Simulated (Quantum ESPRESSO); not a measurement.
Field gradients of RbLaTa2O7 from the PAW reconstruction of the field gradient on a scalar-relativistic PBE ground state (a modified build of Quantum ESPRESSO, JTH datasets). The input of pw.x:

```
&CONTROL
  calculation = 'scf'
  prefix = 'x'
  pseudo_dir = './pseudo'
  outdir = './out'
  tprnfor = .true.
/
&SYSTEM
  ibrav = 0
  nat = 11
  ntyp = 4
  ecutwfc = 60
  ecutrho = 240
  occupations = 'fixed'
  nbnd = 48
/
&ELECTRONS
  conv_thr = 1e-11
/
ATOMIC_SPECIES
Rb 85.468 Rb.GGA_PBE-JTH.UPF
La 138.905 La.GGA_PBE-JTH.UPF
Ta 180.948 Ta.GGA_PBE-JTH.UPF
O 15.999 O.GGA_PBE-JTH.UPF
CELL_PARAMETERS angstrom
    3.910390000000     0.000000000000     0.000000000000
    0.000000000000     3.910390000000     0.000000000000
    0.000000000000     0.000000000000    11.314460000000
ATOMIC_POSITIONS crystal
Rb     0.500000000000     0.500000000000     0.500000000000
La     0.500000000000     0.500000000000     0.000000000000
Ta     0.000000000000     0.000000000000     0.203680000000
Ta     0.000000000000     0.000000000000     0.796320000000
O      0.000000000000     0.000000000000     0.000000000000
O      0.000000000000     0.500000000000     0.165590000000
O      0.000000000000     0.500000000000     0.834410000000
O      0.500000000000     0.000000000000     0.165590000000
O      0.500000000000     0.000000000000     0.834410000000
O      0.000000000000     0.000000000000     0.362980000000
O      0.000000000000     0.000000000000     0.637020000000
K_POINTS automatic
6 6 2 0 0 0
```
The geometry is a computed Materials Project entry, not a measured one. It is RbLaTa2O7 in P4/mmm; whether this form has been observed was not checked. Stability against distortions was not tested. Forces on the atoms reach 0.32 eV/Å at this level. The run has no spin polarisation.

Vzz is the sum of three terms, each taken along its main axis: the smooth valence density, the ions (nucleus and frozen core) with the augmentation charges of all other spheres, and the all-electron minus smooth density in the atom's own sphere. The split hangs on the datasets.  Cores are frozen. Against all-electron runs on small test molecules, this scheme's |Vzz| missed by −2 to +6 % on O. Rb, La, Ta had no test against all-electron runs. Spin–orbit coupling is left out, a limit on La, Ta.

```tsv
site	smooth valence density	ions and other spheres	own sphere	Vzz (a.u.)
Rb (atom 1)	-0.105	0.110	___	___
La (atom 2)	0.195	-0.196	___	___
Ta (atoms 3, 4)	-0.046	0.018	___	___
O1 (atom 5)	0.041	-0.030	___	___
O2 (atoms 6, 7, 8, 9)	0.216	-0.288	___	___
O3 (atoms 10, 11)	-0.594	0.515	___	___
```

Task: Complete the blanks.

Result: 
- Rb (atom 1), own sphere: 0.174
- Rb (atom 1), Vzz (a.u.): 0.180
- La (atom 2), own sphere: 0.426
- La (atom 2), Vzz (a.u.): 0.424
- Ta (atoms 3, 4), own sphere: -0.680
- Ta (atoms 3, 4), Vzz (a.u.): -0.708
- O1 (atom 5), own sphere: 0.022
- O1 (atom 5), Vzz (a.u.): 0.033
- O2 (atoms 6, 7, 8, 9), own sphere: -0.198
- O2 (atoms 6, 7, 8, 9), Vzz (a.u.): -0.269
- O3 (atoms 10, 11), own sphere: -0.414
- O3 (atoms 10, 11), Vzz (a.u.): -0.494
